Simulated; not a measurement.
Dissociation curve of Si2, triplet.

Computed with: UKS-PBE = unrestricted PBE/cc-pVQZ; UKS-B3LYP = unrestricted B3LYP/cc-pVQZ run with an electronic-structure code; MRCISD+Q = FIC MRCISD+Q on CASSCF(8,8)/cc-pVQZ, frozen core.

Energies relative to the lowest point of each curve near equilibrium, in mEh; the last columns give the difference from MRCISD+Q:

```csv
R / Å,UKS-PBE,UKS-B3LYP,MRCISD+Q,UKS-PBE − MRCISD+Q,UKS-B3LYP − MRCISD+Q
1.82,58.2,59.2,—,—,—
1.92,26.6,28.4,—,—,—
2.04,7.4,10.2,—,—,—
2.13,2.3,4.6,5.0,-2.7,-0.4
2.18,1.6,2.0,1.8,-0.2,0.2
2.25,0.0,0.0,0.0,0.0,0.0
2.34,0.2,1.0,1.3,-1.1,-0.3
2.38,1.3,2.5,2.9,-1.5,-0.4
2.46,5.0,6.8,7.4,-2.4,-0.6
2.61,15.2,18.2,19.0,-3.8,-0.9
2.81,32.4,36.8,37.4,-5.0,-0.6
3.05,54.2,60.1,59.3,-5.1,0.8
3.36,80.2,86.0,83.2,-3.0,2.8
3.74,105.3,106.8,—,—,—
4.08,116.7,116.3,—,—,—
4.60,127.7,122.3,—,—,—
5.00,133.0,124.1,—,—,—
5.48,136.1,125.0,—,—,—
6.10,137.3,125.4,—,—,—
6.73,137.8,125.5,—,—,—
7.91,138.0,125.6,—,—,—
9.09,138.1,125.6,—,—,—
```

UKS-PBE is furthest from MRCISD+Q at 3.05 (-5.1 mEh, below); its mean absolute difference over the points is 2.5 mEh.

UKS-B3LYP is furthest from MRCISD+Q at 3.36 (2.8 mEh, above); its mean absolute difference over the points is 0.7 mEh.

Dashes: no converged value, or the column stops at the first point that the program doubted or that broke a chosen test of continuity, which isn't proof of a fault.

The unrestricted determinant behind UKS-PBE, UKS-B3LYP is spin-contaminated at 3.74 to 9.09 Å (<S²> up to 3.0, against 2.00 for a pure triplet). The natural occupations jump between 2.04 and 2.13 Å in the active space behind MRCISD+Q.
